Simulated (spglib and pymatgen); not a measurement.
Space group I4/mmm (No. 139); a = b = 4.4314 Å, c = 10.4068 Å, α = β = γ = 90.00°

```csv
atom,site,symmetry,x,y,z
Pr,2a,4/mmm,0.0000,0.0000,0.0000
Ni,4d,-4m2,0.0000,0.5000,0.2500
Sn,4e,4mm,0.0000,0.0000,0.3618
```

### Question
How many optical modes are there at Γ, of which symmetry, and which show in IR and Raman spectra?

### Answer
Point group 4/mmm, 5 atoms in the primitive cell, 15 modes. Γ = A1g + B1g + 2Eg + 3A2u + 3Eu. Acoustic: A2u + Eu. IR active: 2A2u + 2Eu. Raman active: A1g + B1g + 2Eg. Silent: none. (Labels as in phonopy's character tables, standard setting.)

The structure is the DFT-relaxed one (GGA, GGA+U or r2SCAN) of Materials Project entry mp-567909. Analysis: spglib and pymatgen, 0.01 Å.
